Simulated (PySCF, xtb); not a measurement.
B(H)(Br)(Et) (C2H6BBr), SMILES C(BBr)C. One conformer was computed; it need not be the lowest.

Harmonic wavenumbers (cm⁻¹) from GFN2-xTB in xtb at its own minimum, in rising order: 40, 199, 208, 301, 504, 727, 768, 912, 979, 1046, 1059, 1123, 1227, 1319, 1421, 1447, 1508, 1509, 2639, 2904, 2935, 3028, 3034, 3040.

Problem. What does PBE0-D3(BJ)/def2-SVP (PySCF) give at its own minimum? (Estimate from the structure and the level; the computed values follow.)

Solution. 55, 201, 215, 296, 514, 722, 810, 911, 969, 1029, 1055, 1117, 1235, 1340, 1387, 1403, 1472, 1479, 2642, 2999, 3057, 3102, 3148, 3152. Paired by order, the mean absolute difference is 34 cm⁻¹ and the zero-point energies are 48.4 and 49.0 kcal/mol.
